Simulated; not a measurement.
Some atoms of an NVE trajectory of composition Si15B, cell Si60B4, first heated far above this temperature, then brought to it [in the run: it was liquid; mean temperature 2094 K (target 2090 K); density 2.33 g/cm³; mean pressure -0.9 GPa against a target of 0]; time step 1.0 fs, velocity Verlet. These are PBE (plane waves, PAW) values and carry that method's errors. On the run's last frame a denser k-mesh moved the forces by 0.094 eV/Å rms, the static pressure by 0.01 GPa and the free energy by -6 meV/atom, which is about how far such values are converged.

| atom | mass (u) | x y z (Å) | v (Å/fs) | F (eV/Å) |
|---|---|---|---|---|
| Si9 | 28.085 | -2.90461 6.26627 5.09111 | 0.012302 -0.001272 0.002643 | 0.5824 -2.3042 -0.2218 |
| Si22 | 28.085 | 2.95073 4.91661 -0.60500 | 0.001655 -0.003007 -0.004853 | -0.4549 -1.4716 -0.2541 |
| Si26 | 28.085 | 3.39453 9.77778 4.98445 | -0.018044 0.005786 0.007632 | 0.2021 2.8428 -0.2376 |
| Si30 | 28.085 | 3.56143 2.19693 16.42105 | -0.002587 0.002798 0.004132 | -0.7555 -0.7268 1.2782 |
| Si39 | 28.085 | 1.09443 10.59134 14.38002 | 0.003025 0.016110 0.014542 | 1.2929 -0.8771 0.1248 |
| Si46 | 28.085 | 7.73509 -1.73495 2.48575 | -0.005487 0.008863 0.001804 | 0.0497 0.2503 0.2050 |
| Si47 | 28.085 | 10.20754 2.31637 7.85990 | 0.006612 0.014742 0.003183 | -2.1025 -0.1305 0.2433 |
| Si58 | 28.085 | 8.78721 4.56462 3.19696 | -0.009242 -0.001579 0.003617 | -0.0371 -0.0077 0.1376 |

Give their positions one step later.

x' = x + vΔt + FΔt²/(2m), with 1 eV/(Å·u) = 0.0096485 Å/fs².
```csv
atom,x' y' z' (Å)
Si9,-2.89221 6.26460 5.09371
Si22,2.95230 4.91335 -0.60989
Si26,3.37652 9.78406 4.99204
Si30,3.55871 2.19960 16.42540
Si39,1.09768 10.60730 14.39459
Si46,7.72961 -1.72604 2.48759
Si47,10.21379 2.33109 7.86312
Si58,8.77796 4.56303 3.20060
```
